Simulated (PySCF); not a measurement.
Gas-phase reaction: 2 GeCl2 + 2 GeH3 = GeH3Cl + 3 GeHCl

Energies from PySCF (xtb for GFN2), thermal terms from the rigid-rotor harmonic-oscillator model, ideal gas at 1 bar. † marks an energy on the PBE0/def2-TZVP geometry and frequencies; other levels use their own. CCSD(T) freezes the core. 6-31G* has spherical d functions here. Open shells (unrestricted): GeH3 (multiplicity 2); the rest are closed-shell singlets. GFN2 has no spin-polarisation term. B3LYP is the form with VWN-RPA correlation. Ge: all electrons, no relativistic terms. GeH3, GeHCl: computed as isolated molecules; such fragments, hydroxides, amides, oligomers or adducts are transient or little studied in the gas. CCSD(T) isn't extrapolated to the basis-set limit.

```tsv
level	ΔH°(298 K), kJ
B3LYP/6-31G*	-23
BLYP/def2-TZVP†	-23
CCSD(T)/def2-SVP†	-14
GFN2-xTB	___
HF/6-31G*	9
HF/def2-TZVP†	___
PBE/def2-SVP	0
PBE/def2-TZVP†	___
PBE0/def2-SVP†	1
PBE0/def2-TZVP	___
ωB97M-V/def2-TZVP†	-25
```

Q: What belongs in the gaps?

A: 
- GFN2-xTB, ΔH°(298 K), kJ: -162
- HF/def2-TZVP†, ΔH°(298 K), kJ: 16
- PBE/def2-TZVP†, ΔH°(298 K), kJ: -6
- PBE0/def2-TZVP, ΔH°(298 K), kJ: -5
